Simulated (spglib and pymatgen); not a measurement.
Input:

```
In5(BiS4)3
1.0
   16.75859    -1.96061     0.00000
   16.75859     1.96061     0.00000
   -0.14666     0.00000    14.56524
In Bi S
10 6 24
Direct
  0.00000   0.00000   0.00000
  0.00000   0.00000   0.50000
  0.21680   0.21680   0.41780
  0.78320   0.78320   0.58220
  0.40240   0.40240   0.50350
  0.59760   0.59760   0.49650
  0.67340   0.67340   0.21970
  0.32660   0.32660   0.78030
  0.92840   0.92840   0.27820
  0.07160   0.07160   0.72180
  0.13500   0.13500   0.98530
  0.86500   0.86500   0.01470
  0.31980   0.31980   0.26720
  0.68020   0.68020   0.73280
  0.55290   0.55290   0.20990
  0.44710   0.44710   0.79010
  0.99400   0.99400   0.18160
  0.00600   0.00600   0.81840
  0.06210   0.06210   0.40140
  0.93790   0.93790   0.59860
  0.11440   0.11440   0.18090
  0.88560   0.88560   0.81910
  0.22210   0.22210   0.23910
  0.77790   0.77790   0.76090
  0.39500   0.39500   0.18710
  0.60500   0.60500   0.81290
  0.46540   0.46540   0.39360
  0.53460   0.53460   0.60640
  0.55310   0.55310   0.02710
  0.44690   0.44690   0.97290
  0.66200   0.66200   0.39820
  0.33800   0.33800   0.60180
  0.80470   0.80470   0.14780
  0.19530   0.19530   0.85220
  0.87330   0.87330   0.39550
  0.12670   0.12670   0.60450
  0.77200   0.77200   0.40880
  0.22800   0.22800   0.59120
  0.68260   0.68260   0.04160
  0.31740   0.31740   0.95840
```

Q: Determine the space group and list the independent atoms.

A: Monoclinic, point group 2/m, Pearson symbol mS80; the primitive cell holds 40 atoms. Sites, in one of the equivalent choices of origin:

Space group C2/m (No. 12); a = 33.517 Å, b = 3.921 Å, c = 14.566 Å, α = γ = 90.00°, β = 90.58°

```json
[
 {"atom": "In", "site": "2a", "symmetry": "2/m", "x": "0.0000", "y": "0.0000", "z": "0.0000"},
 {"atom": "In", "site": "2c", "symmetry": "2/m", "x": "0.5000", "y": "0.5000", "z": "0.5000"},
 {"atom": "In", "site": "4i", "symmetry": "m", "x": "0.2168", "y": "0.0000", "z": "0.4178"},
 {"atom": "In", "site": "4i", "symmetry": "m", "x": "0.4024", "y": "0.0000", "z": "0.5035"},
 {"atom": "In", "site": "4i", "symmetry": "m", "x": "0.1734", "y": "0.5000", "z": "0.2197"},
 {"atom": "In", "site": "4i", "symmetry": "m", "x": "0.0716", "y": "0.0000", "z": "0.7218"},
 {"atom": "Bi", "site": "4i", "symmetry": "m", "x": "0.3650", "y": "0.5000", "z": "0.0147"},
 {"atom": "Bi", "site": "4i", "symmetry": "m", "x": "0.3198", "y": "0.0000", "z": "0.2672"},
 {"atom": "Bi", "site": "4i", "symmetry": "m", "x": "0.0529", "y": "0.5000", "z": "0.2099"},
 {"atom": "S", "site": "4i", "symmetry": "m", "x": "0.0060", "y": "0.0000", "z": "0.8184"},
 {"atom": "S", "site": "4i", "symmetry": "m", "x": "0.0621", "y": "0.0000", "z": "0.4014"},
 {"atom": "S", "site": "4i", "symmetry": "m", "x": "0.1144", "y": "0.0000", "z": "0.1809"},
 {"atom": "S", "site": "4i", "symmetry": "m", "x": "0.2221", "y": "0.0000", "z": "0.2391"},
 {"atom": "S", "site": "4i", "symmetry": "m", "x": "0.3950", "y": "0.0000", "z": "0.1871"},
 {"atom": "S", "site": "4i", "symmetry": "m", "x": "0.4654", "y": "0.0000", "z": "0.3936"},
 {"atom": "S", "site": "4i", "symmetry": "m", "x": "0.0531", "y": "0.5000", "z": "0.0271"},
 {"atom": "S", "site": "4i", "symmetry": "m", "x": "0.3380", "y": "0.0000", "z": "0.6018"},
 {"atom": "S", "site": "4i", "symmetry": "m", "x": "0.3047", "y": "0.5000", "z": "0.1478"},
 {"atom": "S", "site": "4i", "symmetry": "m", "x": "0.1267", "y": "0.0000", "z": "0.6045"},
 {"atom": "S", "site": "4i", "symmetry": "m", "x": "0.2280", "y": "0.0000", "z": "0.5912"},
 {"atom": "S", "site": "4i", "symmetry": "m", "x": "0.1826", "y": "0.5000", "z": "0.0416"}
]
```

Structure: Materials Project mp-504646, relaxed with DFT. (spglib and pymatgen; tolerance 0.01 Å.)
